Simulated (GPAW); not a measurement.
## 1T-NiSeTe monolayer: work function by functional and basis

How far do functional and basis move the work function of 1T-NiSeTe monolayer?

Calculated with GPAW 26.7.0; GPAW, PAW setups; layer in a repeated cell with vacuum, relaxation of atoms and in-plane cell, in the first sound run; inputs show where later runs differ.

**1. The starting structure**

The cell holds 3 atoms: 1 Te, 1 Ni and 1 Se. Its edges and angles: a = 3.665 Å, b = 3.665 Å, c = 18.351 Å, α = 90.0°, β = 90.0°, γ = 120.0°. Vacuum lies along c.

Coordinates:

```
Te Ni Se
1.0
     3.66500    0.00000    0.00000
    -1.83250    3.17398    0.00000
     0.00000    0.00000   18.35090
Te Ni Se
1 1 1
Direct
  0.66667 0.33333 0.43595
  0.00000 0.00000 0.51012
  0.33333 0.66667 0.56405
```

**2. Relaxation**

The atoms are relaxed first, since the surface dipole, and with it the work function, follows the positions of the outer layers.

File run.py:

```python
import json
import numpy as np
from ase import Atoms
from ase.filters import FrechetCellFilter
from ase.optimize import BFGS
from gpaw import GPAW, PW

slab = Atoms(
    ['Te', 'Ni', 'Se'],
    positions=[
        [1.83250, 1.05799, 8.00000],
        [0.00000, 0.00000, 9.36119],
        [-0.00000, 2.11599, 10.35088]],
    cell=[[3.665, 0.0, 0.0], [-1.8325, 3.17398, 0.0], [0.0, 0.0, 18.3509]],
    pbc=[True, True, True])

slab.calc = GPAW(mode=PW(600), xc='PBE', kpts={'size': (9, 9, 1), 'gamma': True},
                 occupations={'name': 'fermi-dirac', 'width': 0.05}, nbands='160%',
                 convergence={'density': 1e-05}, maxiter=200,
                 symmetry={'tolerance': 1e-3}, txt='slab.txt')
result = {}
# The in-plane cell is free; stress needs a cell that repeats along all three vectors
path = []
opt = BFGS(FrechetCellFilter(slab, mask=[1, 1, 0, 0, 0, 1]), maxstep=0.2)
opt.attach(lambda: path.append((slab.get_potential_energy(), slab.positions.tolist(), slab.get_forces().tolist())))
result['relaxed'] = bool(opt.run(fmax=0.02, steps=45))
result['path'] = path
result['cell'] = slab.cell.tolist()
print('in-plane lattice', slab.cell.cellpar().round(4)[[0, 1, 5]])
energy = slab.get_potential_energy()
fermi = slab.calc.get_fermi_level()
v = slab.calc.get_electrostatic_potential().mean((0, 1)) - fermi
n = slab.calc.get_pseudo_density().mean((0, 1))
L = slab.cell[2, 2]
z = np.arange(len(v)) * L / len(v)
low, high = slab.positions[:, 2].min(), slab.positions[:, 2].max()
below, above = np.interp([low - 5.8, high + 5.8], z, v)
slopes = [np.interp(x, z, np.gradient(v, z)) for x in (low - 5.8, high + 5.8)]
eps = np.array([[slab.calc.get_eigenvalues(k, s) for k in range(len(slab.calc.get_ibz_k_points()))]
                for s in range(slab.calc.get_number_of_spins())]) - fermi
top, bottom = eps[eps < 0].max(), eps[eps > 0].min()
dipole = slab.get_dipole_moment()[2]
print(f'energy {energy:.4f} eV, Fermi level {fermi:.4f} eV, dipole {dipole:.5f} e A')
print(f'potential 5.8 A off the faces, from the Fermi level: lower {below:.4f} eV, upper {above:.4f} eV')
print(f'slope of the potential there: lower {slopes[0]:.5f}, upper {slopes[1]:.5f} eV/A')
print(f'nearest levels on the mesh: {top:.4f} and {bottom:.4f} eV')
print('magnetic moment', round(slab.get_magnetic_moment(), 3))
result.update(energy=energy, fermi=fermi, dipole=dipole, below=below, above=above, slopes=slopes, edges=[top, bottom],
              z=z.tolist(), v=v.tolist(), n=n.tolist(), positions=slab.positions.tolist(),
              forces=slab.get_forces(apply_constraint=False).tolist(), moments=slab.get_magnetic_moments().tolist())
json.dump(result, open('result.json', 'w'))
```

Run with:

```bash
> OMP_NUM_THREADS=1 OPENBLAS_NUM_THREADS=1 python run.py
```

The log of the run:

```text
Step          Energy          fmax
BFGS:    0      -14.340181        1.768475
BFGS:    1      -14.420916        1.370278
BFGS:    2      -14.532067        0.196315
BFGS:    3      -14.533697        0.147646
BFGS:    4      -14.535573        0.159417
BFGS:    5      -14.538459        0.134352
BFGS:    6      -14.541226        0.160706
BFGS:    7      -14.542687        0.114072
BFGS:    8      -14.543066        0.058427
BFGS:    9      -14.543221        0.034844
BFGS:   10      -14.543305        0.013588
in-plane lattice [  3.6743   3.6743 120.    ]
energy -14.5377 eV, Fermi level -1.2005 eV, dipole -0.06852 e A
potential 5.8 A off the faces, from the Fermi level: lower 4.6035 eV, upper 4.8438 eV
slope of the potential there: lower -0.05765, upper -0.05769 eV/A
nearest levels on the mesh: -0.1446 and 0.0769 eV
magnetic moment 0.0
```

Wall time 7.3 min (1 thread of Arm Neoverse V2, shared host); peak memory 0.35 GiB.

This run has no spin polarisation, although Ni can carry a moment.

This step gave:

```yaml
dipole_along_the_normal: -0.06852 e·Å
levels_nearest_the_fermi_level_on_the_mesh: -0.1446, 0.07688 eV from the Fermi level
```

Table of electrostatic potential energy of an electron (without an applied field's), less the Fermi level, planar mean by z:

```csv
z (Å),"electrostatic potential energy of an electron (without an applied field's), less the Fermi level, planar mean (eV)"
0.0,4.73
0.5,4.70
1.0,4.67
1.5,4.64
2.0,4.61
2.5,4.58
3.0,4.55
3.5,4.52
4.0,4.49
4.5,4.46
5.0,4.41
5.5,4.32
6.0,4.04
6.5,3.07
7.0,-0.457
7.5,-11.1
8.0,-19.1
8.5,-8.68
9.0,-7.18
9.5,-7.77
10.0,-7.71
10.5,-16.1
11.0,-4.27
11.5,2.76
12.0,4.53
12.5,4.93
13.0,5.00
13.5,5.00
14.0,4.97
14.5,4.95
15.0,4.92
15.5,4.89
16.0,4.86
16.5,4.83
17.0,4.80
17.5,4.77
18.0,4.75
```

Table of pseudo valence density, planar mean by z:

```csv
z (Å),"pseudo valence density, planar mean (e/Å³)"
4.0,7.1e-5
4.5,2.5e-4
5.0,9.3e-4
5.5,0.00350
6.0,0.0135
6.5,0.0509
7.0,0.167
7.5,0.263
8.0,0.142
8.5,0.399
9.0,1.15
9.5,1.47
10.0,0.470
10.5,0.199
11.0,0.295
11.5,0.107
12.0,0.0263
12.5,0.00610
13.0,0.00147
13.5,3.7e-4
14.0,9.7e-5
```

The relaxation lowered the energy of the cell by 0.205 eV (energies extrapolated to zero smearing; the optimiser's log prints free energies). The largest force left on a free atom is 0.014 eV/Å.

**3. Plane waves, PBE**

With the geometry fixed, the planar mean of the potential gives the vacuum level on each side.

This step: GPAW, PAW setups; slab in vacuum (GPAW 26.7.0).

The cell differs from the one that the last finished run ended in (c 18.351 → 18.585 Å).

run.py: that of step 2 with these lines changed.

```diff
@@ -3,4 +3,2 @@
 from ase import Atoms
-from ase.filters import FrechetCellFilter
-from ase.optimize import BFGS
 from gpaw import GPAW, PW
@@ -10,21 +8,14 @@
     positions=[
-        [1.83250, 1.05799, 8.00000],
-        [0.00000, 0.00000, 9.36119],
-        [-0.00000, 2.11599, 10.35088]],
-    cell=[[3.665, 0.0, 0.0], [-1.8325, 3.17398, 0.0], [0.0, 0.0, 18.3509]],
-    pbc=[True, True, True])
+        [1.83714, 1.06067, 8.00000],
+        [-0.00000, -0.00000, 9.38326],
+        [-0.00000, 2.12134, 10.58463]],
+    cell=[[3.67427, 0.0, 0.0], [-1.83714, 3.18201, 0.0], [0.0, 0.0, 18.5846]],
+    pbc=[True, True, False])
 
-slab.calc = GPAW(mode=PW(600), xc='PBE', kpts={'size': (9, 9, 1), 'gamma': True},
+slab.calc = GPAW(mode=PW(400), xc='PBE', kpts={'size': (9, 9, 1), 'gamma': True},
                  occupations={'name': 'fermi-dirac', 'width': 0.05}, nbands='160%',
                  convergence={'density': 1e-05}, maxiter=200,
+                 poissonsolver={'dipolelayer': 'xy'},
                  symmetry={'tolerance': 1e-3}, txt='slab.txt')
 result = {}
-# The in-plane cell is free; stress needs a cell that repeats along all three vectors
-path = []
-opt = BFGS(FrechetCellFilter(slab, mask=[1, 1, 0, 0, 0, 1]), maxstep=0.2)
-opt.attach(lambda: path.append((slab.get_potential_energy(), slab.positions.tolist(), slab.get_forces().tolist())))
-result['relaxed'] = bool(opt.run(fmax=0.02, steps=45))
-result['path'] = path
-result['cell'] = slab.cell.tolist()
-print('in-plane lattice', slab.cell.cellpar().round(4)[[0, 1, 5]])
 energy = slab.get_potential_energy()
```

The log of the run:

```text
energy -14.4778 eV, Fermi level -1.2492 eV, dipole -0.04918 e A
potential 5.8 A off the faces, from the Fermi level: lower 4.3520 eV, upper 5.1100 eV
slope of the potential there: lower -0.00013, upper -0.00016 eV/A
nearest levels on the mesh: -0.1450 and 0.0765 eV
magnetic moment 0.0
```

Elapsed: 25 s, on 1 thread; peak memory 0.2 GiB.

Numbers from this step:

- dipole along the normal: -0.04918 e·Å
- levels nearest the Fermi level on the mesh: -0.1450, 0.07649 eV from the Fermi level
- upper work function: 5.110 eV
- lower work function: 4.352 eV

Electrostatic potential energy of an electron (without an applied field's), less the Fermi level, planar mean against z:

z (Å), electrostatic potential energy of an electron (without an applied field's), less the Fermi level, planar mean (eV) and a bar from the least value:
```
      0.0        4.7 ##############################
      0.5        4.4 #############################
      1.0        4.4 #############################
      1.5        4.4 #############################
      2.0        4.4 #############################
      2.5        4.4 #############################
      3.0        4.4 #############################
      3.5        4.4 #############################
      4.0        4.4 #############################
      4.5        4.3 #############################
      5.0        4.3 #############################
      5.5        4.3 #############################
      6.0        4.1 #############################
      6.5        3.3 ############################
      7.0        0.5 ########################
      7.5       -8.7 #############
      8.0      -19.4 
      8.5      -10.4 ###########
      9.0       -6.7 ################
      9.5       -8.3 ##############
     10.0       -6.8 ###############
     10.5      -15.7 #####
     11.0       -6.5 ################
     11.5        2.1 ##########################
     12.0        4.4 #############################
     12.5        4.9 ##############################
     13.0        5.1 ##############################
     13.5        5.1 ##############################
     14.0        5.1 ##############################
     14.5        5.1 ##############################
     15.0        5.1 ##############################
     15.5        5.1 ##############################
     16.0        5.1 ##############################
     16.5        5.1 ##############################
     17.0        5.1 ##############################
     17.5        5.1 ##############################
     18.0        5.1 ##############################
```

The pseudo valence density, planar mean by z:

z (Å), pseudo valence density, planar mean (e/Å³) and a bar from the least value:
```
     0.00       0.00 
     0.62       0.00 
     1.24       0.00 
     1.86       0.00 
     2.48       0.00 
     3.10       0.00 
     3.72       0.00 
     4.34       0.00 
     5.16       0.00 
     5.78       0.01 
     6.40       0.03 #
     7.02       0.15 ###
     7.64       0.25 ####
     8.26       0.25 ####
     8.88       0.60 ##########
     9.50       1.74 ##############################
    10.12       0.46 ########
    10.74       0.23 ####
    11.36       0.19 ###
    11.98       0.03 #
    12.60       0.01 
    13.22       0.00 
    14.04       0.00 
    14.66       0.00 
    15.28       0.00 
    15.90       0.00 
    16.52       0.00 
    17.14       0.00 
    17.76       0.00 
    18.38       0.00
```

The potential is flat to 1.6e-4 eV/Å where it is read, so the vacuum is wide enough.

**4. OptPBE vdW: xc = "optPBE-vdW"**

The same geometry under optPBE-vdW, to see how far the functional moves the levels against the vacuum (the van der Waals functionals take revPBE setups).

run.py: that of step 3 with these lines changed.

```diff
@@ -14,3 +14,3 @@
 
-slab.calc = GPAW(mode=PW(400), xc='PBE', kpts={'size': (9, 9, 1), 'gamma': True},
+slab.calc = GPAW(mode=PW(400), xc='optPBE-vdW', kpts={'size': (9, 9, 1), 'gamma': True},
                  occupations={'name': 'fermi-dirac', 'width': 0.05}, nbands='160%',
```

The log of the run:

```text
energy -51.4743 eV, Fermi level -1.4237 eV, dipole -0.05033 e A
potential 5.8 A off the faces, from the Fermi level: lower 4.5804 eV, upper 5.3563 eV
slope of the potential there: lower -0.00016, upper -0.00016 eV/A
nearest levels on the mesh: -0.1400 and 0.0829 eV
magnetic moment 0.0
```

Wall time 34 s (1 thread); peak memory 0.35 GiB.

This step gave:

| Item | Value |
| --- | --- |
| dipole along the normal | -0.05033 e·Å |
| levels nearest the Fermi level on the mesh | -0.1400, 0.08289 eV from the Fermi level |
| upper work function | 5.356 eV |
| lower work function | 4.580 eV |

Table of electrostatic potential energy of an electron (without an applied field's), less the Fermi level, planar mean by z:

```csv
z (Å),"electrostatic potential energy of an electron (without an applied field's), less the Fermi level, planar mean (eV)"
0,4.97
1,4.58
2,4.58
3,4.58
4,4.58
5,4.55
6,4.26
7,0.560
8,-19.4
9,-6.67
10,-6.77
11,-6.46
12,4.58
13,5.30
14,5.35
15,5.36
16,5.36
17,5.36
18,5.36
```

The pseudo valence density, planar mean by z:

```csv
z (Å),"pseudo valence density, planar mean (e/Å³)"
0.00,0
0.41,0
1.03,0
1.45,0
2.06,0
2.48,0
2.89,5.5e-6
3.51,2.7e-5
3.92,7.2e-5
4.54,3.1e-4
4.96,8.2e-4
5.37,0.00221
5.99,0.0106
6.40,0.0314
7.02,0.145
7.43,0.273
7.85,0.142
8.47,0.365
8.88,0.594
9.50,1.74
9.91,0.594
10.53,0.209
10.94,0.317
11.36,0.185
11.98,0.0353
12.39,0.0108
13.01,0.00198
13.42,6.8e-4
13.84,2.4e-4
14.45,4.9e-5
14.87,1.7e-5
15.49,2.6e-6
15.90,0
16.31,0
16.93,0
17.35,0
17.97,0
18.38,0
```

Force by atom:

```csv
atom,x (eV/Å),y (eV/Å),z (eV/Å),size
Te1,0.000,0.000,-0.452,0.452
Ni2,0.000,0.000,0.006,0.006
Se3,0.000,0.000,0.447,0.447
```

The upper face's work function is 5.356 eV, against 5.110 eV in the first plane-wave PBE run at this geometry.

**5. Self-consistent run: xc = "vdW-DF2"**

The same geometry under vdW-DF2, to see how far the functional moves the levels against the vacuum (the van der Waals functionals take revPBE setups).

run.py: that of step 4 with these lines changed.

```diff
@@ -14,3 +14,3 @@
 
-slab.calc = GPAW(mode=PW(400), xc='optPBE-vdW', kpts={'size': (9, 9, 1), 'gamma': True},
+slab.calc = GPAW(mode=PW(400), xc='vdW-DF2', kpts={'size': (9, 9, 1), 'gamma': True},
                  occupations={'name': 'fermi-dirac', 'width': 0.05}, nbands='160%',
```

The log of the run:

```text
energy -237.1036 eV, Fermi level -1.5009 eV, dipole -0.05154 e A
potential 5.8 A off the faces, from the Fermi level: lower 4.7184 eV, upper 5.5133 eV
slope of the potential there: lower -0.00049, upper -0.00002 eV/A
nearest levels on the mesh: -0.1428 and 0.0981 eV
magnetic moment 0.0
```

It took 31 s on 1 thread; peak memory 0.35 GiB.

Numbers from this step:

```yaml
dipole_along_the_normal: -0.05154 e·Å
levels_nearest_the_fermi_level_on_the_mesh: -0.1428, 0.09813 eV from the Fermi level
upper_work_function: 5.513 eV
lower_work_function: 4.718 eV
```

The upper face's work function is 5.513 eV, against 5.110 eV in the first plane-wave PBE run at this geometry.

**6. Self-consistent run: xc = "LDA"**

The same geometry under LDA, to see how far the functional moves the levels against the vacuum.

run.py: that of step 5 with these lines changed.

```diff
@@ -14,3 +14,3 @@
 
-slab.calc = GPAW(mode=PW(400), xc='vdW-DF2', kpts={'size': (9, 9, 1), 'gamma': True},
+slab.calc = GPAW(mode=PW(400), xc='LDA', kpts={'size': (9, 9, 1), 'gamma': True},
                  occupations={'name': 'fermi-dirac', 'width': 0.05}, nbands='160%',
```

The log of the run:

```text
energy -16.7742 eV, Fermi level -1.5391 eV, dipole -0.04836 e A
potential 5.8 A off the faces, from the Fermi level: lower 4.6261 eV, upper 5.3716 eV
slope of the potential there: lower -0.00011, upper -0.00016 eV/A
nearest levels on the mesh: -0.1156 and 0.0782 eV
magnetic moment 0.0
```

Run time: 24 s. Hardware: 1 thread; peak memory 0.19 GiB.

Numbers from this step:

| Item | Value |
| --- | --- |
| dipole along the normal | -0.04836 e·Å |
| levels nearest the Fermi level on the mesh | -0.1156, 0.07819 eV from the Fermi level |
| upper work function | 5.372 eV |
| lower work function | 4.626 eV |

The upper face's work function is 5.372 eV, against 5.110 eV in the first plane-wave PBE run at this geometry.

**7. Self-consistent run: xc = "RPBE"**

The same geometry under RPBE, to see how far the functional moves the levels against the vacuum.

run.py: that of step 6 with these lines changed.

```diff
@@ -14,3 +14,3 @@
 
-slab.calc = GPAW(mode=PW(400), xc='LDA', kpts={'size': (9, 9, 1), 'gamma': True},
+slab.calc = GPAW(mode=PW(400), xc='RPBE', kpts={'size': (9, 9, 1), 'gamma': True},
                  occupations={'name': 'fermi-dirac', 'width': 0.05}, nbands='160%',
```

The log of the run:

```text
energy -13.3574 eV, Fermi level -1.1415 eV, dipole -0.04995 e A
potential 5.8 A off the faces, from the Fermi level: lower 4.2410 eV, upper 5.0110 eV
slope of the potential there: lower -0.00014, upper -0.00016 eV/A
nearest levels on the mesh: -0.1592 and 0.0748 eV
magnetic moment 0.0
```

Wall time 25 s (1 thread); peak memory 0.2 GiB.

This step gave:

```yaml
dipole_along_the_normal: -0.04995 e·Å
levels_nearest_the_fermi_level_on_the_mesh: -0.1592, 0.07475 eV from the Fermi level
upper_work_function: 5.011 eV
lower_work_function: 4.241 eV
```

Electrostatic potential energy of an electron (without an applied field's), less the Fermi level, planar mean against z:

```csv
z (Å),"electrostatic potential energy of an electron (without an applied field's), less the Fermi level, planar mean (eV)"
0,4.63
1,4.24
2,4.24
3,4.24
4,4.24
5,4.22
6,3.96
7,0.370
8,-19.5
9,-6.78
10,-6.91
11,-6.63
12,4.30
13,4.96
14,5.01
15,5.01
16,5.01
17,5.01
18,5.01
```

The upper face's work function is 5.011 eV, against 5.110 eV in the first plane-wave PBE run at this geometry.

**8. Self-consistent run: xc = "revPBE"**

The same geometry under revPBE, to see how far the functional moves the levels against the vacuum.

run.py: that of step 7 with these lines changed.

```diff
@@ -14,3 +14,3 @@
 
-slab.calc = GPAW(mode=PW(400), xc='RPBE', kpts={'size': (9, 9, 1), 'gamma': True},
+slab.calc = GPAW(mode=PW(400), xc='revPBE', kpts={'size': (9, 9, 1), 'gamma': True},
                  occupations={'name': 'fermi-dirac', 'width': 0.05}, nbands='160%',
```

The log of the run:

```text
energy -13.5237 eV, Fermi level -1.1506 eV, dipole -0.04959 e A
potential 5.8 A off the faces, from the Fermi level: lower 4.2431 eV, upper 5.0076 eV
slope of the potential there: lower -0.00014, upper -0.00016 eV/A
nearest levels on the mesh: -0.1562 and 0.0739 eV
magnetic moment 0.0
```

Run time: 25 s. Hardware: 1 thread; peak memory 0.2 GiB.

Numbers from this step:

```
dipole along the normal                    : -0.04959 e·Å
levels nearest the Fermi level on the mesh : -0.1562, 0.07394 eV from the Fermi level
upper work function                        : 5.008 eV
lower work function                        : 4.243 eV
```

The upper face's work function is 5.008 eV, against 5.110 eV in the first plane-wave PBE run at this geometry.

[end of part 1 of 2]

[Logs are printed without paths, hosts, clocks, repeated set-up lines and the standing remarks that a program may print on its own settings, such as how far it seeks lower states.]

[Hosts, paths, dates, database ids (printed as entryN), source tags and the programs' standing remarks are cut or masked in the printed files.]
